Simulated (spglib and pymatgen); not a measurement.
**Ba2LuCu3O7 in Pmmm**

Space group Pmmm (No. 47); a = 3.819 Å, b = 3.898 Å, c = 11.802 Å, α = β = γ = 90.00°

```json
[
 {"atom": "Ba", "site": "2t", "symmetry": "mm2", "x": "0.5000", "y": "0.5000", "z": "0.1821"},
 {"atom": "Lu", "site": "1h", "symmetry": "mmm", "x": "0.5000", "y": "0.5000", "z": "0.5000"},
 {"atom": "Cu", "site": "2q", "symmetry": "mm2", "x": "0.0000", "y": "0.0000", "z": "0.3582"},
 {"atom": "Cu", "site": "1a", "symmetry": "mmm", "x": "0.0000", "y": "0.0000", "z": "0.0000"},
 {"atom": "O", "site": "1e", "symmetry": "mmm", "x": "0.0000", "y": "0.5000", "z": "0.0000"},
 {"atom": "O", "site": "2r", "symmetry": "mm2", "x": "0.0000", "y": "0.5000", "z": "0.3836"},
 {"atom": "O", "site": "2s", "symmetry": "mm2", "x": "0.5000", "y": "0.0000", "z": "0.3842"},
 {"atom": "O", "site": "2q", "symmetry": "mm2", "x": "0.0000", "y": "0.0000", "z": "0.1600"}
]
```

Expand the sites to the full conventional cell.

13 atoms, in fractional coordinates:

```tsv
atom	x	y	z
Ba	0.5000	0.5000	0.1821
Ba	0.5000	0.5000	0.8179
Lu	0.5000	0.5000	0.5000
Cu	0.0000	0.0000	0.3582
Cu	0.0000	0.0000	0.6418
Cu	0.0000	0.0000	0.0000
O	0.0000	0.5000	0.0000
O	0.0000	0.5000	0.3836
O	0.0000	0.5000	0.6164
O	0.5000	0.0000	0.3842
O	0.5000	0.0000	0.6158
O	0.0000	0.0000	0.1600
O	0.0000	0.0000	0.8400
```

Structure: Materials Project mp-20324, relaxed with DFT. Worked out with spglib and pymatgen to 0.01 Å.
